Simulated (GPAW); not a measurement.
# How all numerical settings together moves the magnetism of 1 ML Co on Ag(001), 1 substrate layers, part 2 of 2

Two starts of 1 ML Co on Ag(001), 1 substrate layers are run at each rung of all numerical settings together. Which rung is enough?

GPAW 26.7.0; revPBE; plane waves with GPAW's PAW setups, scalar-relativistic.

So far, largest spin moment in the augmentation sphere (μB): step 2 (rung 1 (280 eV, mesh 4×4×1), start ferro +) 1.82; step 3 (rung 1 (280 eV, mesh 4×2×1), start antiferro q=(0,1/2,0) +-) 1.79; step 4 (rung 2 (380 eV, mesh 6×6×1), start ferro +) 1.90; step 5 (rung 2 (380 eV, mesh 6×3×1), start antiferro q=(0,1/2,0) +-) 1.89; step 6 (rung 3 (500 eV, mesh 8×8×1), start ferro +) 1.90.

### 7. Rung 3 (500 eV, mesh 8×4×1), start antiferro q=(0,1/2,0) +-

order2.py

```python
import json
import numpy as np
from ase import Atoms
from ase.parallel import paropen, parprint
from gpaw import GPAW

atoms = Atoms(['Ag', 'Ag', 'Co', 'Co'],
    cell=[[2.888885, 0.0, 0.0],
         [0.0, 5.77777, 0.0],
         [0.0, 0.0, 15.757041]],
    scaled_positions=[[0.0, 0.0, 0.444246],
         [0.0, 0.5, 0.444246],
         [0.5, 0.25, 0.555754],
         [0.5, 0.75, 0.555754]],
    pbc=True,
    magmoms=[0.0, 0.0, 2.0, -2.0])
atoms.calc = GPAW(mode={'name': 'pw', 'ecut': 500},
    xc='revPBE',
    kpts={'size': (8, 4, 1), 'gamma': True},
    occupations={'name': 'fermi-dirac', 'width': 0.1},
    convergence={'density': 1e-05, 'energy': 1e-05},
    maxiter=200,
    symmetry={'tolerance': 1e-4},
    txt='order2.txt')
e = atoms.get_potential_energy(force_consistent=True)
res = {'free_energy': e, 'energy_sigma0': atoms.get_potential_energy(), 'fermi_energy': atoms.calc.get_fermi_level()}
res['moments'] = atoms.get_magnetic_moments().tolist()
res['total'] = atoms.get_magnetic_moment()
parprint('site moments (muB):', np.round(res['moments'], 3))
parprint(f"total moment: {res['total']:.3f} muB")
parprint(f'free energy: {e:.6f} eV')
atoms.calc.write('order2.gpw')
with paropen('results.json', 'w') as f:
    json.dump(res, f)
```

Command:

```
$ OMP_NUM_THREADS=1 mpirun -n 2 gpaw python order2.py > order2.log
```

Numbers of over 12 decimals in the logs are rounded to 6 here.

The log of the run:

```text
site moments (muB): [ 0.     0.     1.903 -1.903]
total moment: -0.000 muB
free energy: -15.898350 eV

--- order2.txt ---
Input parameters:
  mode=PW(ecut=500),
  convergence={'density': 1e-05, 'energy': 1e-05},
  kpts=MonkhorstPack(size=(8, 4, 1), gamma=True),
  maxiter=200,
  occupations=Occupations(name='fermi-dirac', width=0.1),
  symmetry=Symmetry(tolerance=0.0001),
  xc=XC(name='revPBE')

[...]
|         21 |        -2.817 |     1.000 |        -2.817 |     1.000 |
[...]
|         31 |         2.118 |     0.000 |         2.118 |     0.000 |
|         32 |         2.194 |     0.000 |         2.194 |     0.000 |
|         33 |         2.872 |     0.000 |         2.872 |     0.000 |
|        ... |               |           |               |           |
|         35 |         5.049 |     0.000 |         5.049 |     0.000 |

No gap
No difference between direct/indirect transitions

[key lines of the parts left out:]
Free energy:     -15.898350
Converged in 32 steps
dipole moment: (-18.023886, -18.023887, 0.000901)  # |e|*Ang
Fermi level: -1.233
```

Run time: 2.3 min. Hardware: 2 MPI ranks of Arm Neoverse V2, shared host; peak memory 0.65 GiB.

Read from the output:

| Property | Result |
| --- | --- |
| magnetization | 0 μB |
| final state | antiferromagnetic |
| largest moment | 1.903 μB |

This start lies +93.8 meV a seeded atom from the first, a change of +1.1 meV since rung 2; its largest moment is 1.90 μB.

### 8. Rung 4 (700 eV, mesh 12×12×1), start ferro +

order1.py

```python
import json
import numpy as np
from ase import Atoms
from ase.parallel import paropen, parprint
from gpaw import GPAW

atoms = Atoms(['Ag', 'Co'],
    cell=[[2.888885, 0.0, 0.0],
         [0.0, 2.888885, 0.0],
         [0.0, 0.0, 15.757041]],
    scaled_positions=[[0.0, 0.0, 0.444246],
         [0.5, 0.5, 0.555754]],
    pbc=True,
    magmoms=[0.0, 2.0])
atoms.calc = GPAW(mode={'name': 'pw', 'ecut': 700},
    xc='revPBE',
    kpts={'size': (12, 12, 1), 'gamma': True},
    occupations={'name': 'fermi-dirac', 'width': 0.05},
    convergence={'density': 1e-05, 'energy': 1e-05},
    maxiter=200,
    symmetry={'tolerance': 1e-4},
    txt='order1.txt')
e = atoms.get_potential_energy(force_consistent=True)
res = {'free_energy': e, 'energy_sigma0': atoms.get_potential_energy(), 'fermi_energy': atoms.calc.get_fermi_level()}
res['moments'] = atoms.get_magnetic_moments().tolist()
res['total'] = atoms.get_magnetic_moment()
parprint('site moments (muB):', np.round(res['moments'], 3))
parprint(f"total moment: {res['total']:.3f} muB")
parprint(f'free energy: {e:.6f} eV')
atoms.calc.write('order1.gpw')
with paropen('results.json', 'w') as f:
    json.dump(res, f)
```

Command:

```
$ OMP_NUM_THREADS=1 mpirun -n 2 gpaw python order1.py > order1.log
```

The log of the run:

```text
site moments (muB): [-0.006  1.962]
total moment: 1.935 muB
free energy: -8.094025 eV

--- order1.txt ---
Input parameters:
  mode=PW(ecut=700),
  convergence={'density': 1e-05, 'energy': 1e-05},
  kpts=MonkhorstPack(size=(12, 12, 1), gamma=True),
  maxiter=200,
  occupations=Occupations(name='fermi-dirac', width=0.05),
  symmetry=Symmetry(tolerance=0.0001),
  xc=XC(name='revPBE')

Diagonalizing LCAO Hamiltonian
[...]
|          8 |        -4.640 |     1.000 |        -4.574 |     1.000 |
|          9 |        -3.951 |     1.000 |        -3.018 |     1.000 |
[...]
|         17 |         3.037 |     0.000 |         3.022 |     0.000 |
|         18 |         5.078 |     0.000 |         5.082 |     0.000 |
|         19 |         5.961 |     0.000 |         6.001 |     0.000 |
|         20 |         9.182 |     0.000 |         9.194 |     0.000 |

No gap
No difference between direct/indirect transitions

[key lines of the parts left out:]
Free energy:      -8.094025
Converged in 21 steps
dipole moment: (-9.009604, -9.009604, -0.029341)  # |e|*Ang
Fermi level: -1.340
```

It took 89 s on 2 MPI ranks; peak memory 0.61 GiB.

Numbers from this step:

| Quantity | Value |
| --- | --- |
| magnetization | 1.935 μB |
| final state | ferromagnetic |
| largest moment | 1.962 μB |

The largest moment moves by +0.06 μB from rung 3, at 1.8 times its CPU time.

### 9. Rung 4 (700 eV, mesh 12×6×1), start antiferro q=(0,1/2,0) +-

order2.py is the script of step 7 with these lines changed:

```diff
@@ -16,6 +16,6 @@
     magmoms=[0.0, 0.0, 2.0, -2.0])
-atoms.calc = GPAW(mode={'name': 'pw', 'ecut': 500},
+atoms.calc = GPAW(mode={'name': 'pw', 'ecut': 700},
     xc='revPBE',
-    kpts={'size': (8, 4, 1), 'gamma': True},
-    occupations={'name': 'fermi-dirac', 'width': 0.1},
+    kpts={'size': (12, 6, 1), 'gamma': True},
+    occupations={'name': 'fermi-dirac', 'width': 0.05},
     convergence={'density': 1e-05, 'energy': 1e-05},
```

Command:

```
$ OMP_NUM_THREADS=1 mpirun -n 2 gpaw python order2.py > order2.log
```

The log of the run:

```text
site moments (muB): [-0.    -0.     1.914 -1.914]
total moment: -0.000 muB
free energy: -15.879626 eV

--- order2.txt ---
Input parameters:
  mode=PW(ecut=700),
  convergence={'density': 1e-05, 'energy': 1e-05},
  kpts=MonkhorstPack(size=(12, 6, 1), gamma=True),
  maxiter=200,
  occupations=Occupations(name='fermi-dirac', width=0.05),
  symmetry=Symmetry(tolerance=0.0001),
  xc=XC(name='revPBE')

[...]
|         21 |        -2.958 |     1.000 |        -2.958 |     1.000 |
[...]
|         31 |         2.110 |     0.000 |         2.110 |     0.000 |
|         32 |         2.178 |     0.000 |         2.178 |     0.000 |
|         33 |         2.869 |     0.000 |         2.869 |     0.000 |
|        ... |               |           |               |           |
|         35 |         5.063 |     0.000 |         5.063 |     0.000 |

No gap
No difference between direct/indirect transitions

[key lines of the parts left out:]
Free energy:     -15.879626
Converged in 60 steps
dipole moment: (-18.020645, -18.020647, -0.035177)  # |e|*Ang
Fermi level: -1.284
```

Wall time 15 min (2 MPI ranks); peak memory 1.1 GiB.

This step gave:

```yaml
magnetization: 0 μB
final_state: antiferromagnetic
largest_moment: 1.914 μB
```

This start lies +154.2 meV a seeded atom from the first, a change of +60.4 meV since rung 3; its largest moment is 1.91 μB.

### 10. The rungs together

Ladder, by row:

| rung | cutoff (eV) | mesh | smearing (eV) | state from the first start | state from the second start | second less first (meV a seeded atom) | moment, first (μB) | moment, second (μB) | CPU time (s) |
| --- | --- | --- | --- | --- | --- | --- | --- | --- | --- |
| 1 | 280 | 4x4x1 | 0.2 | ferromagnetic | antiferromagnetic | 74.73 | 1.818 | 1.79 | 64.26 |
| 2 | 380 | 6x6x1 | 0.15 | ferromagnetic | antiferromagnetic | 92.69 | 1.904 | 1.885 | 150.1 |
| 3 | 500 | 8x8x1 | 0.1 | ferromagnetic | antiferromagnetic | 93.83 | 1.9 | 1.903 | 375.8 |
| 4 | 700 | 12x12x1 | 0.05 | ferromagnetic | antiferromagnetic | 154.2 | 1.962 | 1.914 | 2010 |

### 11. What came out

```
range of the moment in the table, first start : 1.82 to 1.96 μB
range of CPU time                             : 64 s to 33 min
range of the energy difference                : 74.7 to 154 meV a seeded atom
```

In words: Only the last rung can serve as the reference, and the rung before it is still 60 meV away, so convergence is not shown. The first start ends lower on every rung of the table; whether functional and cell give the true order is another question. The largest step comes last, so convergence is not shown.

[Logs and program files are shortened in this print: banners, set-up blocks, solver, clock and traceback lines can be left out without a mark of their own.]

[Logs are printed without paths, hosts, clocks, repeated set-up lines and the standing remarks that a program may print on its own settings, such as how far it seeks lower states.]

[Hosts, paths, dates, database ids (printed as entryN), source tags and the programs' standing remarks are cut or masked in the printed files.]

[Where a cell is said to come from a database of computed structures, the database is the Materials Project.]
